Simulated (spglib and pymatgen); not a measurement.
## ZnP$_{2}$: a form to analyse

```
CELL_PARAMETERS angstrom
      5.03440     0.00000     0.00000
      0.00000     5.03440     0.00000
      0.00000     0.00000    18.36769
ATOMIC_POSITIONS crystal
  Zn 0.65510 0.13689 0.05089
  Zn 0.36311 0.15510 0.30089
  Zn 0.34490 0.86311 0.55089
  Zn 0.63689 0.84490 0.80089
  Zn 0.15510 0.36311 0.69911
  Zn 0.86311 0.34490 0.44911
  Zn 0.84490 0.63689 0.19911
  Zn 0.13689 0.65510 0.94911
  P  0.31961 0.80241 0.05900
  P  0.69759 0.81961 0.30900
  P  0.68039 0.19759 0.55900
  P  0.30241 0.18039 0.80900
  P  0.81961 0.69759 0.69100
  P  0.19759 0.68039 0.44100
  P  0.18039 0.30241 0.19100
  P  0.80241 0.31961 0.94100
  P  0.49104 0.48109 0.12595
  P  0.01891 0.99104 0.37595
  P  0.50896 0.51891 0.62595
  P  0.98109 0.00896 0.87595
  P  0.99104 0.01891 0.62405
  P  0.51891 0.50896 0.37405
  P  0.00896 0.98109 0.12405
  P  0.48109 0.49104 0.87405
```

Problem. Give the reciprocal lattice vectors (with 2π) and the volume of the Brillouin zone.

Solution. rows in 1/Å:
```
1.2481  0.0000  0.0000
0.0000  1.2481  0.0000
0.0000  0.0000  0.3421
```

Zone volume 0.5328 Å⁻³.

Problem. How many irreducible k-points remain of a Γ-centred 8×8×2 mesh, with time reversal?

Solution. 30 of 128.

Structure: Materials Project mp-2782, relaxed with DFT. Worked out with spglib and pymatgen to 0.01 Å.
